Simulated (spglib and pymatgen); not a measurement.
An unreduced description of a crystal follows.

```
Dy(AlCu)6
1.0
   -3.35455     1.08248    -7.77781
   -1.54030    13.68898    -2.11814
   -1.76844     9.60956    -7.27514
Al Cu Dy
6 6 1
Cartesian
 -4.09240  12.68282 -11.46046
 -3.06101  12.35001  -9.06910
 -2.93175   6.42532  -6.70304
 -4.04870   9.97893 -10.41437
 -1.33627   5.44434  -2.84006
 -2.45322   8.99794  -6.55138
 -1.78777   7.41969  -4.52954
 -3.59721   8.00358  -8.72489
 -2.66958  18.81966  -7.43495
 -4.34686  19.36090 -11.32385
 -3.46264  14.55612  -7.68628
 -1.78536  14.01488  -3.79738
 -1.89943  11.97517  -6.37588
```

Q: What is the symmetry of this crystal? Give space group, standard cell and sites.

A: Orthorhombic, point group mmm, Pearson symbol oI26; the primitive cell holds 13 atoms. Sites, in one of the equivalent choices of origin:

Space group Immm (No. 71); a = 4.975 Å, b = 8.539 Å, c = 8.688 Å, α = 90.00°, β = 90.00°, γ = 90.00°

```csv
atom,site,symmetry,x,y,z
Dy,2a,mmm,0.0000,0.0000,0.0000
Al,4i,mm2,0.0000,0.0000,0.3492
Al,4g,m2m,0.0000,0.3463,0.0000
Al,4j,mm2,0.5000,0.0000,0.2024
Cu,8k,-1,0.2500,0.2500,0.2500
Cu,4h,m2m,0.5000,0.2303,0.0000
```

The structure is the DFT-relaxed one (GGA, GGA+U or r2SCAN) of Materials Project entry mp-1225665. (spglib and pymatgen; tolerance 0.01 Å.)
